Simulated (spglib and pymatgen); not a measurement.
## Lu5Pb3: one structure

A powder of Lu5Pb3 is hexagonal.

Simulated powder pattern, Ag Kα, λ = 0.560885 Å (kinematic, ideal powder, no thermal factors, no anomalous dispersion; the 18 strongest lines at most, above 1 %, up to 2θ = 30°):

```csv
2θ (°),I/Imax (%)
9.90,21
10.75,12
11.09,26
12.15,100
12.28,71
12.58,37
12.98,10
15.36,12
15.93,15
17.62,18
18.59,33
19.54,10
19.87,13
22.29,9.0
22.45,10
23.30,26
23.59,13
27.34,11
```

**Question.** What lattice and cell parameters give these lines?

**Answer.** Centring P, a = b = 8.866 Å, c = 6.503 Å, α = β = 90.00°, γ = 120.00°. Lines: 9.90° (0002), 10.75° (1 0 -1 2), 11.09° (2 1 -3 0), 12.15° (2 1 -3 1), 12.28° (1 1 -2 2), 12.58° (3 0 -3 0), 12.98° (2 0 -2 2), 15.36° (2 2 -4 1), 15.93° (3 1 -4 1), 17.62° (2 2 -4 2), 18.59° (2 1 -3 3), 19.54° (4 0 -4 2), 19.87° (0004), 22.29° (4 2 -6 0), 22.45° (3 3 -6 1), 23.30° (5 0 -5 2), 23.59° (3 0 -3 4), 27.34° (2 1 -3 5). The structure behind the pattern has space group P6₃/mcm (No. 193); the lines alone need not fix it.

Structure: Materials Project mp-1105871, relaxed with DFT. By spglib and pymatgen, symprec 0.01 Å.
